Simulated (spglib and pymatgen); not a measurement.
```
CELL_PARAMETERS angstrom
      2.27361    -5.07531     0.00000
      2.27361     5.07531     0.00000
      0.00000     0.00000     8.06087
ATOMIC_POSITIONS crystal
  La 0.06037 0.93963 0.25000
  La 0.93963 0.06037 0.75000
  In 0.65078 0.34922 0.54977
  In 0.34922 0.65078 0.45023
  In 0.34922 0.65078 0.04977
  In 0.65078 0.34922 0.95023
  Rh 0.20347 0.79653 0.75000
  Rh 0.79653 0.20347 0.25000
```

Q: Give the reciprocal lattice vectors (with 2π) and the volume of the Brillouin zone.

A: rows in 1/Å:
```
 1.3818  -0.6190   0.0000
 1.3818   0.6190   0.0000
 0.0000   0.0000   0.7795
```

Zone volume 1.333 Å⁻³.

Q: Reduce the Γ-centred 11×11×6 Monkhorst–Pack mesh by symmetry and time reversal: how many points are left?

A: 144 of 726.

Coordinates from mp-21002 of the Materials Project (computed, not measured). Worked out with spglib and pymatgen to 0.01 Å.
